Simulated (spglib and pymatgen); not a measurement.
```cif
data_Ba2Pt2Sn6
_chemical_formula_sum 'Ba2 Sn6 Pt2'
_space_group_name_H-M_alt 'I4mm'
_space_group_IT_number 107
_space_group_name_Hall 'I 4 -2'
_cell_length_a 4.93365
_cell_length_b 4.93365
_cell_length_c 11.21681
_cell_angle_alpha 90.000
_cell_angle_beta 90.000
_cell_angle_gamma 90.000
loop_
_atom_site_label
_atom_site_type_symbol
_atom_site_symmetry_multiplicity
_atom_site_Wyckoff_symbol
_atom_site_fract_x
_atom_site_fract_y
_atom_site_fract_z
_atom_site_occupancy
Ba1 Ba 2 a 0.00000 0.00000 0.99841 1
Sn1 Sn 4 b 0.00000 0.50000 0.24716 1
Sn2 Sn 2 a 0.00000 0.00000 0.58248 1
Pt1 Pt 2 a 0.00000 0.00000 0.34573 1
```

Question: List the strongest reflections for Fe Kα radiation (λ = 1.93735 Å).

Answer: Simulated powder pattern, Fe Kα, λ = 1.93735 Å (kinematic, ideal powder, no thermal factors, no anomalous dispersion; the 30 strongest lines at most, above 1 %, up to 2θ = 90°):

| 2θ (°) | d (Å) | I/Imax (%) | hkl |
|---|---|---|---|
| 19.89 | 5.608 | 16 | (002) |
| 24.77 | 4.516 | 34 | (101) |
| 32.24 | 3.489 | 24 | (110) |
| 37.94 | 2.980 | 79 | (103) |
| 38.17 | 2.962 | 100 | (112) |
| 40.42 | 2.804 | 11 | (004) |
| 46.24 | 2.467 | 100 | (200) |
| 50.81 | 2.258 | 6.3 | (202) |
| 52.62 | 2.186 | 46 | (114) |
| 53.16 | 2.165 | 10.0 | (211) |
| 56.63 | 2.042 | 27 | (105) |
| 61.30 | 1.900 | 42 | (213) |
| 63.07 | 1.852 | 13 | (204) |
| 67.47 | 1.744 | 34 | (220) |
| 71.12 | 1.666 | 2.5 | (222) |
| 72.01 | 1.648 | 22 | (116) |
| 73.07 | 1.627 | 2.1 | (301) |
| 76.02 | 1.573 | 24 | (215) |
| 76.76 | 1.560 | 4.6 | (310) |
| 78.93 | 1.524 | 2.3 | (107) |
| 80.10 | 1.505 | 10 | (303) |
| 80.25 | 1.503 | 25 | (312) |
| 81.10 | 1.490 | 1.3 | (206) |
| 81.69 | 1.481 | 6.4 | (224) |
| 87.40 | 1.402 | 4.3 | (008) |

The structure is the DFT-relaxed one (GGA, GGA+U or r2SCAN) of Materials Project entry mp-30433. By spglib and pymatgen, symprec 0.01 Å.
